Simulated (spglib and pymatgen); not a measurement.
**ErMoO4F in P2₁/c**

```cif
data_Er4F4Mo4O16
_chemical_formula_sum 'Er4 Mo4 O16 F4'
_space_group_name_H-M_alt 'P21/c'
_space_group_IT_number 14
_space_group_name_Hall '-P 2ybc'
_cell_length_a 5.23592
_cell_length_b 12.36896
_cell_length_c 6.68302
_cell_angle_alpha 90.000
_cell_angle_beta 113.332
_cell_angle_gamma 90.000
loop_
_atom_site_label
_atom_site_type_symbol
_atom_site_symmetry_multiplicity
_atom_site_Wyckoff_symbol
_atom_site_fract_x
_atom_site_fract_y
_atom_site_fract_z
_atom_site_occupancy
Er1 Er 4 e 0.63943 0.44927 0.30036 1
Mo1 Mo 4 e 0.07959 0.64352 0.13061 1
O1 O 4 e 0.31080 0.56498 0.03763 1
O2 O 4 e 0.24011 0.34740 0.09485 1
O3 O 4 e 0.19281 0.77867 0.20448 1
O4 O 4 e 0.00221 0.56858 0.33864 1
F1 F 4 e 0.45739 0.09758 0.03651 1
```

Problem. Decompose the zone-centre vibrations into irreducible representations and say which are IR or Raman active.

Solution. Point group 2/m, 28 atoms in the primitive cell, 84 modes. Γ = 21Ag + 21Bg + 21Au + 21Bu. Acoustic: Au + 2Bu. IR active: 20Au + 19Bu. Raman active: 21Ag + 21Bg. Silent: none. (Labels as in phonopy's character tables, standard setting.)

The structure is the DFT-relaxed one (GGA, GGA+U or r2SCAN) of Materials Project entry mp-556766. Analysis: spglib and pymatgen, 0.01 Å.
